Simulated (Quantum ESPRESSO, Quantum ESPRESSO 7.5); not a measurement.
**1T-SnTe2, 2 layers, AA stacking: a series in the field along the normal**

What law, if any, do the results for 1T-SnTe2, 2 layers, AA stacking follow against the field along the normal?

Program: Quantum ESPRESSO 7.5. Level of theory: plane-wave DFT, PBE, GBRV ultrasoft pseudopotentials (geometry by pw.x at PBE-D3(BJ), GBRV ultrasoft). Results are calculated unless marked as measured.

## Step 1: Starting point

The cell holds 6 atoms: 4 Te and 2 Sn. Cell: a = 3.785 Å, b = 3.785 Å, c = 26.205 Å, α = 90.0°, β = 90.0°, γ = 120.0°. It derives from SnTe2. Vacuum lies along c.

Structure file:

```cif
data_structure
_symmetry_space_group_name_H-M 'P 1'
_symmetry_Int_Tables_number 1
_cell_length_a 3.7846
_cell_length_b 3.7846
_cell_length_c 26.2047
_cell_angle_alpha 90.000
_cell_angle_beta 90.000
_cell_angle_gamma 120.000
_cell_volume 325.04
loop_
_atom_site_label
_atom_site_type_symbol
_atom_site_fract_x
_atom_site_fract_y
_atom_site_fract_z
_atom_site_occupancy
Te1 Te 0.66667 0.33333 0.32437 1
Sn2 Sn 0.00000 0.00000 0.38166 1
Te3 Te 0.33333 0.66667 0.43894 1
Te4 Te 0.66667 0.33333 0.56106 1
Sn5 Sn 0.00000 0.00000 0.61834 1
Te6 Te 0.33333 0.66667 0.67563 1
```

Set-up: Cell and atoms are relaxed without a field with a D3(BJ) correction and then held. Sawtooth field with dipole correction, 17 Å of vacuum in the starting cell, Fermi-Dirac smearing of 0.002 Ry; bands along a path at each field.

Members -0.05, 0.1, -0.1, 0.2, -0.2, 0.3 and -0.3 took the same steps and show in the table alone.

## Step 2: Variable-cell relaxation of the reference

What the set-up leaves free in this member is relaxed.

The input, ref.relax.in:

```
&control
  prefix = 'ref.relax'
  outdir = './out'
  pseudo_dir = './pseudo'
  nstep = 80
  forc_conv_thr = 0.0004
  calculation = 'vc-relax'
  etot_conv_thr = 1e-06
/
&system
  ibrav = 0
  nat = 6
  ntyp = 2
  ecutwfc = 50
  ecutrho = 250
  vdw_corr = 'grimme-d3'
  dftd3_version = 4
  occupations = 'smearing'
  smearing = 'fd'
  degauss = 0.004
/
&electrons
  conv_thr = 1e-09
  mixing_beta = 0.4
  electron_maxstep = 120
  mixing_mode = 'plain'
/
&ions
/
&cell
  cell_dofree = '2Dxy'
  press_conv_thr = 0.3
/
ATOMIC_SPECIES
  Te  127.6000  te_pbe_v1.uspp.F.UPF
  Sn  118.7100  sn_pbe_v1.4.uspp.F.UPF
CELL_PARAMETERS angstrom
  3.78455300000000 0.00000000000000 0.00000000000000
  -1.89227650000000 3.27751903996861 0.00000000000000
  0.00000000000000 0.00000000000000 26.20469220535230
ATOMIC_POSITIONS crystal
  Te  0.666666666700 0.333333333300 0.324369389016
  Sn  0.000000000000 0.000000000000 0.381655810836
  Te  0.333333333300 0.666666666700 0.438942232656
  Te  0.666666666700 0.333333333300 0.561057767344
  Sn  0.000000000000 0.000000000000 0.618344189164
  Te  0.333333333300 0.666666666700 0.675630610984
K_POINTS automatic
  12 12 1 0 0 0
```

Started as:

```bash
OMP_NUM_THREADS=1 mpirun -n 4 pw.x -nk 4 -in ref.relax.in > ref.relax.out
```

Log:

```text
Program PWSCF v.7.5 starts
[citation notice left out]

     Parallel version (MPI & OpenMP), running on       4 processor cores
     Number of MPI processes:                 4
     Threads/MPI process:                     1

     MPI processes distributed on     1 nodes
[...]
Current dimensions of program PWSCF are:
     Max number of different atomic species (ntypx) = 10
     Max number of k-points (npk) =  40000
     Max angular momentum in pseudopotentials (lmaxx) =  4
     Message from routine setup:
     using ibrav=0 with symmetry is DISCOURAGED, use correct ibrav instead

     K-points division:     npool     =       4
     Subspace diagonalization in iterative solution of the eigenvalue problem:
     a serial algorithm will be used

     G-vector sticks info
     --------------------
     sticks:   dense  smooth     PW     G-vecs:    dense   smooth      PW
     Sum         871     703    199               146091   104629   16531

     Using Slab Decomposition

     bravais-lattice index     =            0
     lattice parameter (alat)  =       7.1518  a.u.
     unit-cell volume          =    2193.4891 (a.u.)^3
     number of atoms/cell      =            6
     number of atomic types    =            2
     number of electrons       =        52.00
     number of Kohn-Sham states=           31
     kinetic-energy cutoff     =      50.0000  Ry
     charge density cutoff     =     250.0000  Ry
     scf convergence threshold =      1.0E-09
     mixing beta               =       0.4000
     number of iterations used =            8  plain     mixing
     energy convergence thresh.=      1.0E-06
     force convergence thresh. =      4.0E-04
     press convergence thresh. =      3.0E-01
     Exchange-correlation=  SLA  PW   PBX  PBC
                           (   1   4   3   4   0   0   0)
     nstep                     =           80

     celldm(1)=   7.151769  celldm(2)=   0.000000  celldm(3)=   0.000000
     celldm(4)=   0.000000  celldm(5)=   0.000000  celldm(6)=   0.000000

     crystal axes: (cart. coord. in units of alat)
               a(1) = (   1.000000   0.000000   0.000000 )
               a(2) = (  -0.500000   0.866025   0.000000 )
               a(3) = (   0.000000   0.000000   6.924118 )

     reciprocal axes: (cart. coord. in units 2 pi/alat)
               b(1) = (  1.000000  0.577350 -0.000000 )
               b(2) = (  0.000000  1.154701  0.000000 )
               b(3) = (  0.000000 -0.000000  0.144423 )

     PseudoPot. # 1 for Te read from file:
     ./pseudo/te_pbe_v1.uspp.F.UPF
     Pseudo is Ultrasoft + core correction, Zval =  6.0
     Generated by new atomic code, or converted to UPF format
     Using radial grid of  891 points,  5 beta functions with:
                l(1) =   0
                l(2) =   0
                l(3) =   1
                l(4) =   1
                l(5) =   2
     Q(r) pseudized with  6 coefficients,  rinner =    1.800   1.800   1.800
                                                       1.800   1.800

     PseudoPot. # 2 for Sn read from file:
     ./pseudo/sn_pbe_v1.4.uspp.F.UPF
     Pseudo is Ultrasoft + core correction, Zval = 14.0
     Generated by new atomic code, or converted to UPF format
     Using radial grid of  891 points,  6 beta functions with:
                l(1) =   0
                l(2) =   0
                l(3) =   1
                l(4) =   1
                l(5) =   2
                l(6) =   2
     Q(r) pseudized with  8 coefficients,  rinner =    1.350   1.350   1.350
                                                       1.350   1.350

     atomic species   valence    mass     pseudopotential
     Te                6.00   127.60000     Te( 1.00)
     Sn               14.00   118.71000     Sn( 1.00)

     12 Sym. Ops., with inversion, found

   Cartesian axes

     site n.     atom                  positions (alat units)
         1        Te     tau(   1) = (   0.5000000   0.2886751   2.2459720  )
         2        Sn     tau(   2) = (   0.0000000   0.0000000   2.6426299  )
         3        Te     tau(   3) = (  -0.0000000   0.5773503   3.0392879  )
         4        Te     tau(   4) = (   0.5000000   0.2886751   3.8848303  )
         5        Sn     tau(   5) = (   0.0000000   0.0000000   4.2814882  )
         6        Te     tau(   6) = (  -0.0000000   0.5773503   4.6781462  )

     --------------------------------------------
     DFT-D3 Dispersion Correction (3-body terms):
     --------------------------------------------
       Reference C6 values for interpolation:

         atom   Coordination number   C6
         Sn         0.000          1255.14
         Sn         0.951          1084.09
         Sn         1.950          1010.83
         Sn         2.926           818.29
         Sn         3.912           672.20
         Te         0.000           851.07
         Te         0.981           850.20
         Te         1.964           837.16

       Values used:

         atom   Coordination number  R0_AB[au]  C6      C8
         Te         4.041            3.676    837.16  84978.05
         Sn         6.848            3.957    672.20  84369.06
         Te         4.297            3.676    837.16  84978.05
         Te         4.297            3.676    837.16  84978.05
         Sn         6.848            3.957    672.20  84369.06
         Te         4.041            3.676    837.16  84978.05

         Molecular C6 ( Ry / a.u.^6 ) =     28084.69

     number of k points=    19  Fermi-Dirac smearing, width (Ry)=  0.0040
                       cart. coord. in units 2pi/alat
        k(    1) = (   0.0000000   0.0000000   0.0000000), wk =   0.0138889
        k(    2) = (   0.0000000   0.0962250   0.0000000), wk =   0.0833333
        k(    3) = (   0.0000000   0.1924501   0.0000000), wk =   0.0833333
        k(    4) = (   0.0000000   0.2886751   0.0000000), wk =   0.0833333
        k(    5) = (   0.0000000   0.3849002   0.0000000), wk =   0.0833333
        k(    6) = (   0.0000000   0.4811252   0.0000000), wk =   0.0833333
        k(    7) = (   0.0000000  -0.5773503   0.0000000), wk =   0.0416667
        k(    8) = (   0.0833333   0.1443376   0.0000000), wk =   0.0833333
        k(    9) = (   0.0833333   0.2405626   0.0000000), wk =   0.1666667
        k(   10) = (   0.0833333   0.3367877   0.0000000), wk =   0.1666667
[...]
k(   19) = (   0.3333333   0.5773503   0.0000000), wk =   0.0277778

     Dense  grid:   146091 G-vectors     FFT dimensions: (  36,  36, 250)

     Smooth grid:   104629 G-vectors     FFT dimensions: (  36,  36, 225)

[...]
the Fermi energy is     1.4555 ev

!    total energy              =    -424.64168737 Ry
     estimated scf accuracy    <          5.6E-10 Ry
     smearing contrib. (-TS)   =      -0.00152322 Ry
     internal energy E=F+TS    =    -424.64016415 Ry

     The total energy is F=E-TS. E is the sum of the following terms:
     one-electron contribution =   -1945.20961777 Ry
     hartree contribution      =     990.75413416 Ry
     xc contribution           =    -144.13115228 Ry
     ewald contribution        =     674.11246225 Ry
     DFT-D3 Dispersion         =      -0.16599050 Ry

     convergence has been achieved in  11 iterations

     negative rho (up, down):  3.556E-04 0.000E+00

     Forces acting on atoms (cartesian axes, Ry/au):

     atom    1 type  1   force =     0.00000000    0.00000000   -0.03753406
     atom    2 type  2   force =     0.00000000    0.00000000   -0.00457700
     atom    3 type  1   force =    -0.00000000   -0.00000000    0.03673660
     atom    4 type  1   force =    -0.00000000    0.00000000   -0.03673660
     atom    5 type  2   force =     0.00000000    0.00000000    0.00457700
     atom    6 type  1   force =    -0.00000000   -0.00000000    0.03753406

     Total force =     0.074556     Total SCF correction =     0.000056

     Computing stress (Cartesian axis) and pressure

     negative rho (up, down):  3.556E-04 0.000E+00
          total   stress  (Ry/bohr**3)                   (kbar)     P=       28.42
   0.00018829   0.00000000  -0.00000000           27.70        0.00       -0.00
   0.00000000   0.00018829  -0.00000000            0.00       27.70       -0.00
   0.00000000   0.00000000   0.00020297            0.00        0.00       29.86

     Energy error            =      9.6E-02 Ry
     Gradient error          =      3.8E-02 Ry/Bohr
     Cell gradient error     =      2.8E+01 kbar

     number of scf cycles    =   3
     number of bfgs steps    =   2

     enthalpy           old  =    -424.5460483242 Ry
     enthalpy           new  =    -424.6416873708 Ry

     CASE: enthalpy          _new < enthalpy          _old

     new trust radius        =       0.1420754841 bohr
     new conv_thr            =       0.0000000009 Ry

     new unit-cell volume =   2477.46144 a.u.^3 (   367.12191 Ang^3 )
     density =      3.38248 g/cm^3

CELL_PARAMETERS (angstrom)
   4.022076289   0.000000000   0.000000000
  -2.011038145   3.483220242   0.000000000
   0.000000000   0.000000000  26.204692205

ATOMIC_POSITIONS (crystal)
Te               0.6666666667        0.3333333333        0.3135470570
Sn              -0.0000000000       -0.0000000000        0.3814373708
Te               0.3333333333        0.6666666667        0.4495295493
Te               0.6666666667        0.3333333333        0.5504704507
Sn               0.0000000000        0.0000000000        0.6185626292
Te               0.3333333333        0.6666666667        0.6864529430

[...]
NEW-OLD atomic charge density approx. for the potential
     New effective cutoffs (rho, wfc):  248.45   49.85

     negative rho (up, down):  3.996E-04 0.000E+00

     total cpu time spent up to now is      214.8 secs

     per-process dynamical memory:   144.7 Mb

[...]
!    total energy              =    -424.66209117 Ry
[...]
Total force =     0.024827     Total SCF correction =     0.000109
[...]
number of bfgs steps    =   3
[...]
new trust radius        =       0.0775733263 bohr
[...]
!    total energy              =    -424.66570105 Ry
[...]
Total force =     0.012230     Total SCF correction =     0.000013
[...]
number of bfgs steps    =   4
[...]
new trust radius        =       0.0327134295 bohr
[...]
!    total energy              =    -424.66621504 Ry
[...]
Total force =     0.010228     Total SCF correction =     0.000048
[...]
number of bfgs steps    =   5
[...]
new trust radius        =       0.0147393478 bohr
[...]
!    total energy              =    -424.66798587 Ry
[...]
Total force =     0.004496     Total SCF correction =     0.000014
[...]
number of bfgs steps    =  22
[...]
new trust radius        =       0.0388924660 bohr
[...]
Self-consistent Calculation

     iteration #  1     ecut=    50.00 Ry     beta= 0.40
     Davidson diagonalization with overlap
     ethr =  1.00E-06,  avg # of iterations =  9.1

     negative rho (up, down):  3.331E-04 0.000E+00

     total cpu time spent up to now is     1545.2 secs

     total energy              =    -424.66533639 Ry
     estimated scf accuracy    <       0.00510051 Ry

[...]
iteration # 12     ecut=    50.00 Ry     beta= 0.40
[...]
negative rho (up, down):  3.316E-04 0.000E+00

[...]
End of self-consistent calculation

          k = 0.0000 0.0000 0.0000 ( 12915 PWs)   bands (ev):

   -20.6326 -20.6326 -20.6326 -20.6326 -20.6116 -20.6114 -20.6079 -20.6079
   -20.6078 -20.6078 -11.8876 -11.1996 -10.5993  -9.7378  -5.7082  -4.5905
    -1.4427  -0.3226  -0.3226  -0.0157   0.2069   0.2069   0.3914   0.3914
     0.7587   0.7587   1.3055   2.2264   3.2338   3.5945   3.5945

          k = 0.0000 0.0878 0.0000 ( 12998 PWs)   bands (ev):

   -20.6337 -20.6337 -20.6317 -20.6317 -20.6110 -20.6108 -20.6085 -20.6084
   -20.6078 -20.6076 -11.8239 -11.1379 -10.5468  -9.7030  -5.6835  -4.6609
    -1.4850  -0.9286  -0.5307  -0.4670  -0.1657   0.0281   0.2901   0.3625
     0.4695   0.8387   1.8977   2.1954   3.4073   3.7247   3.7974

          k = 0.0000 0.1756 0.0000 ( 13042 PWs)   bands (ev):

   -20.6367 -20.6366 -20.6295 -20.6293 -20.6107 -20.6106 -20.6081 -20.6080
   -20.6070 -20.6068 -11.6364 -10.9572 -10.3961  -9.6106  -5.6388  -4.8945
    -2.0747  -1.4863  -1.2578  -0.9369  -0.8402  -0.5181  -0.3446   0.2245
     0.8547   0.9039   1.4480   2.3304   3.6303   4.0202   4.2832

          k = 0.0000 0.2634 0.0000 ( 13060 PWs)   bands (ev):

   -20.6411 -20.6410 -20.6269 -20.6267 -20.6126 -20.6124 -20.6050 -20.6050
   -20.6049 -20.6048 -11.3366 -10.6736 -10.1707  -9.5000  -5.6921  -5.2757
    -2.9929  -2.1254  -1.8941  -1.3384  -1.2641  -0.7582  -0.7292   0.0121
     0.4884   0.8654   1.1985   1.9578   3.8586   4.2657   4.3105

          k = 0.0000 0.3513 0.0000 ( 13114 PWs)   bands (ev):

   -20.6458 -20.6457 -20.6252 -20.6251 -20.6145 -20.6145 -20.6024 -20.6022
   -20.6016 -20.6014 -10.9513 -10.3234  -9.9192  -9.4423  -6.0082  -5.6653
    -3.6678  -2.7233  -2.4106  -1.6569  -1.4383  -1.0415  -0.7256  -0.1899
    -0.1415   0.7752   1.1297   1.5304   3.7800   4.1455   4.3422

          k = 0.0000 0.4391 0.0000 ( 13100 PWs)   bands (ev):

   -20.6492 -20.6491 -20.6244 -20.6243 -20.6158 -20.6157 -20.5998 -20.5998
   -20.5990 -20.5988 -10.5460  -9.9824  -9.7262  -9.5119  -6.3601  -6.0451
    -4.0787  -3.0731  -2.6424  -1.8582  -1.3725  -1.2412  -1.0985  -0.3282
    -0.2261   0.6966   0.8272   1.3702   3.6599   4.0387   4.1869

[...]
the Fermi energy is     0.9307 ev

!    total energy              =    -424.66807630 Ry
     estimated scf accuracy    <          5.5E-12 Ry
     smearing contrib. (-TS)   =      -0.00263422 Ry
     internal energy E=F+TS    =    -424.66544208 Ry

     The total energy is F=E-TS. E is the sum of the following terms:
     one-electron contribution =   -1867.70996800 Ry
     hartree contribution      =     951.06020673 Ry
     xc contribution           =    -143.76139045 Ry
     ewald contribution        =     635.90060582 Ry
     DFT-D3 Dispersion         =      -0.15489617 Ry

     convergence has been achieved in  12 iterations

     negative rho (up, down):  3.316E-04 0.000E+00

     Forces
```

It took 33 min on 4 MPI ranks of Arm Neoverse V1, shared host; peak memory 1.1 GiB; 2.2 h of CPU time.

Relaxation path (22 of 29):

```
step  energy less that of the first step (eV)  largest force (eV/Å)  volume (Å³)
   1                                   0.0000                5.0320       325.04
   2                                  -2.4992                2.7657       339.94
   4                                  -4.0781                0.3430       367.12
   5                                  -4.1272                0.1631       372.87
   6                                  -4.1342                0.1288       375.30
   8                                  -4.1378                0.0750       377.00
   9                                  -4.1383                0.0429       377.04
  10                                  -4.1386                0.0592       376.92
  12                                  -4.1395                0.0790       376.82
  13                                  -4.1405                0.0895       376.89
  14                                  -4.1419                0.1004       377.11
  16                                  -4.1471                0.1239       378.46
  17                                  -4.1502                0.1171       380.02
  18                                  -4.1517                0.0773       380.77
  20                                  -4.1553                0.0562       383.63
  21                                  -4.1561                0.0711       384.99
  22                                  -4.1572                0.0727       386.77
  24                                  -4.1595                0.0461       390.28
  25                                  -4.1605                0.0078       392.31
  26                                  -4.1606                0.0036       391.98
  28                                  -4.1606                0.0002       391.60
  29                                  -4.2874                0.0007       391.60
```

```csv
cell as run,before,after,change
a (Å),3.785,4.154,+9.8 %
b (Å),3.785,4.154,+9.8 %
```

The atoms that moved most (Å, along periodic axes as changes of fractional coordinates times the final cell, across vacuum about the mean position):

```
atom     dx     dy      dz  length
 Te3  0.000  0.000   0.469   0.469
 Te4  0.000  0.000  -0.469   0.469
 Sn5  0.000  0.000  -0.134   0.134
 Sn2  0.000  0.000   0.134   0.134
 Te6  0.000  0.000   0.104   0.104
 Te1  0.000  0.000  -0.104   0.104
```

The relaxed structure:

```cif
data_structure
_symmetry_space_group_name_H-M 'P 1'
_symmetry_Int_Tables_number 1
_cell_length_a 4.1540
_cell_length_b 4.1540
_cell_length_c 26.2047
_cell_angle_alpha 90.000
_cell_angle_beta 90.000
_cell_angle_gamma 120.000
_cell_volume 391.60
loop_
_atom_site_label
_atom_site_type_symbol
_atom_site_fract_x
_atom_site_fract_y
_atom_site_fract_z
_atom_site_occupancy
Te1 Te 0.66667 0.33333 0.32041 1
Sn2 Sn 0.00000 0.00000 0.38676 1
Te3 Te 0.33333 0.66667 0.45685 1
Te4 Te 0.66667 0.33333 0.54315 1
Sn5 Sn 0.00000 0.00000 0.61324 1
Te6 Te 0.33333 0.66667 0.67959 1
```

 The last row is no step: it is a fresh SCF in the final cell with a new plane-wave basis, -127 meV from the row before.

Numbers from this step:

```
free energy             : -5778.0315 eV
energy at zero smearing : -5778.0144 eV
Fermi energy            : 0.9181 eV
```

(Part 1 of 4 ends here.)

[Logs are printed without paths, hosts, clocks, repeated set-up lines and the standing remarks that a program may print on its own settings, such as how far it seeks lower states.]

[Hosts, paths, dates, database ids (printed as entryN), source tags and the programs' standing remarks are cut or masked in the printed files.]

[Maps of the electrostatic potential energy from the unnamed code leave out the sawtooth potential of an applied field or a dipole correction, so their vacuum need not be flat; planar profiles and work functions include it.]
